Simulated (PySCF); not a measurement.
Gas-phase reaction: 2 BrF + H₂O₂ = 2 HOBr + F₂

Energies from PySCF (xtb for GFN2), thermal terms from the rigid-rotor harmonic-oscillator model, ideal gas at 1 bar. S°(298 K) at PBE0/def2-TZVP differs from the NASA 1993 table for H₂O₂ (-8 J/mol/K); whether the harmonic model or the table's entry is off was not settled. † marks an energy on the PBE0/def2-TZVP geometry and frequencies; other levels use their own. CCSD(T) freezes the core. All species are closed-shell singlets. Br: all electrons, no relativistic terms. No R ln 2 is added for the mirror-image form of H₂O₂. CCSD(T) isn't extrapolated to the basis-set limit; its ΔH°(298 K) is 117.8 kJ in def2-SVP and 116.9 kJ in def2-TZVPP. The harmonic model lacks anharmonicity and excited electronic states, which grow with temperature; levels with a mode under 35 cm⁻¹ are left out. Internal rotation in H₂O₂ is treated as a harmonic vibration of one conformer, which makes the entropy rough. Warning, point group unlike the PBE0 one: H₂O₂ (GFN2-xTB).

ΔH° and ΔS° at 298 K: BLYP/def2-TZVP† 128 kJ, 12 J/K; CCSD(T)/def2-TZVPP† 117 kJ, 12 J/K; GFN2-xTB 116 kJ, 8 J/K; M06-2X/def2-TZVP† 135 kJ, 12 J/K; PBE0/def2-SVP† 123 kJ, 12 J/K.

With the heat capacities included, give log10 K (1 bar) at 500, 800, 1200, 1800, 2000 K from BLYP/def2-TZVP†, CCSD(T)/def2-TZVPP†, GFN2-xTB, M06-2X/def2-TZVP†, PBE0/def2-SVP†.


| T (K) | BLYP/def2-TZVP† | CCSD(T)/def2-TZVPP† | GFN2-xTB | M06-2X/def2-TZVP† | PBE0/def2-SVP† |
|---|---|---|---|---|---|
| 500 | -12.7 | -11.6 | -11.8 | -13.4 | -12.2 |
| 800 | -7.7 | -7.0 | -7.2 | -8.2 | -7.4 |
| 1200 | -5.0 | -4.5 | -4.7 | -5.3 | -4.8 |
| 1800 | -3.2 | -2.8 | -3.0 | -3.4 | -3.0 |
| 2000 | -2.8 | -2.5 | -2.7 | -3.0 | -2.7 |
